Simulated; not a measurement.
Job for the program: R-B3LYP-D3(BJ)/def2-TZVP on BH3OSe (SMILES OB[SeH]).

Input for the program:
```yaml
crystal:
  periodic: [false, false, false]
  atoms:
    - {symbol: B, position_ang: [-0.42827540, -0.16042509, -0.54138276]}
    - {symbol: H, position_ang: [-1.12101184, -0.62659342, -1.39723293]}
    - {symbol: O, position_ang: [-0.29359713, 1.16870430, -0.48424413]}
    - {symbol: H, position_ang: [0.23619050, 1.54879684, 0.21553774]}
    - {symbol: Se, position_ang: [0.43600828, -1.44420936, 0.67471496]}
    - {symbol: H, position_ang: [1.15760606, -0.49838429, 1.49494768]}
basis:
  gaussian:
    orbitals: def2-TZVP
hamiltonian:
  xc: b3lyp
  dispersion: d3bj
relax: {f_tol: 0.003, max_steps: 120}
```

It printed:

```
WARN dft: RAYON_NUM_THREADS=1 ignored (pool sized by the plan → 1); use --threads N
Functional definition: B3LYP
integrals: 0.04 GiB planned
861 factors; their error is unknown
mean field: 0.44 GiB planned
mean field evaluation 1: about -68120.4605 eV, gradient 5.5e1 eV
mean field evaluation 2: about -68107.8528 eV, gradient 9.7e1 eV
mean field evaluation 4: about -68125.5777 eV, gradient 4.7e0 eV
mean field evaluation 8: about -68125.9681 eV, gradient 3.7e-1 eV
mean field evaluation 16: about -68125.9682 eV, gradient 1.7e-5 eV
mean field -68125.96821332 eV, -2503.5831543998 hartree, gradient 1.7e-5 eV, S^2 0.000000; 0 other end points of the search recorded, 0 dependent functions left out
the calculation of the forces begins
reference -68125.96842917 eV, -2503.5831623321 hartree; 25, 25 occupied and 103, 103 virtual orbitals, 861 factors
relax step   1: F+E_penalty+E_count = -68126.14678212 eV  Δ(F+E_penalty+E_count) = +0.000e0 eV  max|allowed force component| = 5.196e-1 eV/Å  Δτ_max = 0.0000 Å  (28 SCF iters, accepted)
these checks for a lower state are left out or cut short: starts, cluster_reference, orbital_swaps, neighbouring_geometries, increment
integrals: 0.04 GiB planned
861 factors; their error is unknown
mean field: 0.44 GiB planned
mean field -68125.98388674 eV, -2503.5837303873 hartree, gradient 2.4e-5 eV, S^2 0.000000; 0 other end points of the search recorded, 0 dependent functions left out
the calculation of the forces begins
reference -68125.98410270 eV, -2503.5837383238 hartree; 25, 25 occupied and 103, 103 virtual orbitals, 861 factors
relax step   2: F+E_penalty+E_count = -68126.16251769 eV  Δ(F+E_penalty+E_count) = -1.574e-2 eV  max|allowed force component| = 2.925e-1 eV/Å  Δτ_max = 0.0278 Å  (31 SCF iters, accepted)
these checks for a lower state are left out or cut short: starts, cluster_reference, orbital_swaps, neighbouring_geometries, increment
integrals: 0.04 GiB planned
861 factors; their error is unknown
mean field: 0.44 GiB planned
mean field -68125.98661054 eV, -2503.5838304849 hartree, gradient 2.3e-5 eV, S^2 0.000000; 0 other end points of the search recorded, 0 dependent functions left out
the calculation of the forces begins
reference -68125.98682675 eV, -2503.5838384305 hartree; 25, 25 occupied and 103, 103 virtual orbitals, 861 factors
relax step   3: F+E_penalty+E_count = -68126.16525411 eV  Δ(F+E_penalty+E_count) = -2.736e-3 eV  max|allowed force component| = 1.284e-1 eV/Å  Δτ_max = 0.0177 Å  (31 SCF iters, accepted)
these checks for a lower state are left out or cut short: starts, cluster_reference, orbital_swaps, neighbouring_geometries, increment
integrals: 0.04 GiB planned
861 factors; their error is unknown
mean field: 0.44 GiB planned
mean field evaluation 32: about -68125.6572 eV, gradient 7.2e-1 eV
mean field -68125.98724754 eV, -2503.5838538944 hartree, gradient 2.1e-5 eV, S^2 0.000000; 0 other end points of the search recorded, 0 dependent functions left out
the calculation of the forces begins
reference -68125.98746355 eV, -2503.5838618325 hartree; 25, 25 occupied and 103, 103 virtual orbitals, 861 factors
relax step   4: F+E_penalty+E_count = -68126.16604877 eV  Δ(F+E_penalty+E_count) = -7.947e-4 eV  max|allowed force component| = 1.503e-1 eV/Å  Δτ_max = 0.0114 Å  (32 SCF iters, accepted)
these checks for a lower state are left out or cut short: starts, cluster_reference, orbital_swaps, neighbouring_geometries, increment
integrals: 0.04 GiB planned
861 factors; their error is unknown
mean field: 0.44 GiB planned
mean field -68125.98853843 eV, -2503.5839013339 hartree, gradient 2.2e-5 eV, S^2 0.000000; 0 other end points of the search recorded, 0 dependent functions left out
the calculation of the forces begins
reference -68125.98875453 eV, -2503.5839092752 hartree; 25, 25 occupied and 103, 103 virtual orbitals, 861 factors
relax step   5: F+E_penalty+E_count = -68126.16738598 eV  Δ(F+E_penalty+E_count) = -1.337e-3 eV  max|allowed force component| = 4.332e-2 eV/Å  Δτ_max = 0.0096 Å  (32 SCF iters, accepted)
these checks for a lower state are left out or cut short: starts, cluster_reference, orbital_swaps, neighbouring_geometries, increment
integrals: 0.04 GiB planned
861 factors; their error is unknown
mean field: 0.44 GiB planned
mean field -68125.98859631 eV, -2503.5839034607 hartree, gradient 2.1e-5 eV, S^2 0.000000; 0 other end points of the search recorded, 0 dependent functions left out
the calculation of the forces begins
reference -68125.98881238 eV, -2503.5839114012 hartree; 25, 25 occupied and 103, 103 virtual orbitals, 861 factors
relax step   6: F+E_penalty+E_count = -68126.16758867 eV  Δ(F+E_penalty+E_count) = -2.027e-4 eV  max|allowed force component| = 1.088e-2 eV/Å  Δτ_max = 0.0080 Å  (32 SCF iters, accepted)
these checks for a lower state are left out or cut short: starts, cluster_reference, orbital_swaps, neighbouring_geometries, increment
integrals: 0.04 GiB planned
861 factors; their error is unknown
mean field: 0.44 GiB planned
mean field -68125.98860911 eV, -2503.5839039311 hartree, gradient 2.1e-5 eV, S^2 0.000000; 0 other end points of the search recorded, 0 dependent functions left out
the calculation of the forces begins
reference -68125.98882519 eV, -2503.5839118721 hartree; 25, 25 occupied and 103, 103 virtual orbitals, 861 factors
relax step   7: F+E_penalty+E_count = -68126.16759513 eV  Δ(F+E_penalty+E_count) = -6.454e-6 eV  max|allowed force component| = 6.737e-4 eV/Å  Δτ_max = 0.0007 Å  (33 SCF iters, accepted)
integrals: 0.04 GiB planned
861 factors; their error is unknown
mean field: 0.44 GiB planned
mean field evaluation 64: about -68125.9886 eV, gradient 3.8e-3 eV
mean field -68125.98860911 eV, -2503.5839039311 hartree, gradient 2.1e-5 eV, S^2 0.000000; 1 other end points of the search recorded, 0 dependent functions left out
the calculation of the forces begins
reference -68125.98882519 eV, -2503.5839118721 hartree; 25, 25 occupied and 103, 103 virtual orbitals, 861 factors
Total energy: -68126.16781121 eV, -2503.5904894871 hartree
Atom 0 at    -0.428469    -0.161384    -0.541146 Å, force     0.000316    -0.000383     0.000445 eV/Å
Atom 1 at    -1.116266    -0.631093    -1.389136 Å, force     0.000035     0.000548     0.000052 eV/Å
Atom 2 at    -0.307575     1.182150    -0.481453 Å, force    -0.000558    -0.000170    -0.000674 eV/Å
Atom 3 at     0.258641     1.520516     0.220156 Å, force     0.000217     0.000103     0.000184 eV/Å
Atom 4 at     0.434587    -1.451542     0.656129 Å, force     0.000107     0.000032     0.000005 eV/Å
Atom 5 at     1.146003    -0.470758     1.497791 Å, force    -0.000116    -0.000130    -0.000012 eV/Å
Dipole moment:     0.194238     0.197734     0.234868 e Å
```

The run converged.

Cost: roughly 40 core-seconds.
